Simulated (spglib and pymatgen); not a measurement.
## LiMnRhO4: a form to analyse

```cif
data_Li4Mn4O16Rh4
_chemical_formula_sum 'Li4 Mn4 Rh4 O16'
_space_group_name_H-M_alt 'Imma'
_space_group_IT_number 74
_space_group_name_Hall '-I 2b 2'
_cell_length_a 5.73517
_cell_length_b 6.05853
_cell_length_c 8.24887
_cell_angle_alpha 90.000
_cell_angle_beta 90.000
_cell_angle_gamma 90.000
loop_
_space_group_symop_operation_xyz
  'x, y, z'
  '-x, -y, -z'
  '-x, -y+1/2, z'
  'x, y+1/2, -z'
  'x, -y, -z'
  '-x, y, z'
  '-x, y+1/2, -z'
  'x, -y+1/2, z'
  'x+1/2, y+1/2, z+1/2'
  '-x+1/2, -y+1/2, -z+1/2'
  '-x+1/2, -y, z+1/2'
  'x+1/2, y, -z+1/2'
  'x+1/2, -y+1/2, -z+1/2'
  '-x+1/2, y+1/2, z+1/2'
  '-x+1/2, y, -z+1/2'
  'x+1/2, -y, z+1/2'
loop_
_atom_site_label
_atom_site_type_symbol
_atom_site_symmetry_multiplicity
_atom_site_Wyckoff_symbol
_atom_site_fract_x
_atom_site_fract_y
_atom_site_fract_z
_atom_site_occupancy
Li1 Li 4 e 0.00000 0.75000 0.12476 1
Mn1 Mn 4 c 0.25000 0.25000 0.25000 1
Rh1 Rh 4 b 0.00000 0.00000 0.50000 1
O1 O 8 h 0.00000 0.03746 0.25327 1
O2 O 8 i 0.26541 0.25000 0.02022 1
```

**Question.** Treat the ions as point charges Li +1, Mn +4, Rh +3, O -2: what are the Madelung potentials and the lattice sum per formula unit?

**Answer.** Ewald energy -247.44 eV per LiMnRhO4 (-23874 kJ/mol). Potentials: Li (4e) -18.82 V, Mn (4c) -42.36 V, Rh (4b) -31.96 V, O (8h) 27.03 V, O (8i) 25.65 V (zero of potential: the cell average). This is the point-charge term alone, without repulsion, polarisation or covalency.

Coordinates from mp-1222353 of the Materials Project (computed, not measured). By spglib and pymatgen, symprec 0.01 Å.
